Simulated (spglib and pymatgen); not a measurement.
Space group Fm-3m (No. 225); a = b = c = 10.918 Å, α = β = γ = 90.00°

```tsv
atom	site	symmetry	x	y	z
Hf	24e	4m.m	0.0000	0.0000	0.2890
Be	32f	.3m	0.3233	0.3233	0.3233
Be	24d	m.mm	0.0000	0.2500	0.2500
Be	4a	m-3m	0.0000	0.0000	0.0000
Ni	32f	.3m	0.1237	0.1237	0.1237
```

Task: Decompose the zone-centre vibrations into irreducible representations and say which are IR or Raman active.

Result: Point group m-3m, 29 atoms in the primitive cell, 87 modes. Γ = 3A1g + 3Eg + 3T1g + 5T2g + 3A2u + 3Eu + 10T1u + 5T2u. Acoustic: T1u. IR active: 9T1u. Raman active: 3A1g + 3Eg + 5T2g. Silent: 3T1g + 3A2u + 3Eu + 5T2u. (Labels as in phonopy's character tables, standard setting.)

Structure: Materials Project mp-1212450, relaxed with DFT. By spglib and pymatgen, symprec 0.01 Å.
